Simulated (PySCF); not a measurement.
Zn(Br)(GeH3) (BrGeH3Zn), SMILES [Br][Zn][GeH3]. Atoms are numbered in the order given.

```xyz
6

Zn     0.0000     0.0000    -0.0567
Br     0.0000     0.0000    -2.3214
Ge     0.0000     0.0000     2.3217
H     -1.2531     0.7235     2.8855
H      0.0000    -1.4469     2.8855
H      1.2531     0.7235     2.8855
```

Coordinates come from a PBE-D3(BJ)/def2-SVP optimisation.

These are PBE/def2-TZVPD in PySCF values and carry that method's errors.

The molecule is in vacuum.

The total energy comes out as -6431.44905 hartree. The point group comes out as C3v. The highest occupied level is -7.05 eV and the lowest empty level is -1.89 eV. The orbital gap is 5.16 eV. The dipole moment comes out as 1.90 D, the quadrupole, principal values (traceless, Buckingham form, about the centre of nuclear charge) comes out as -7.01, 3.51, 3.51 D·Å and the mean static polarisability is 91.5 bohr³ (13.56 Å³). The polarisability, principal values is 70.8, 70.8, 132.9 bohr³.
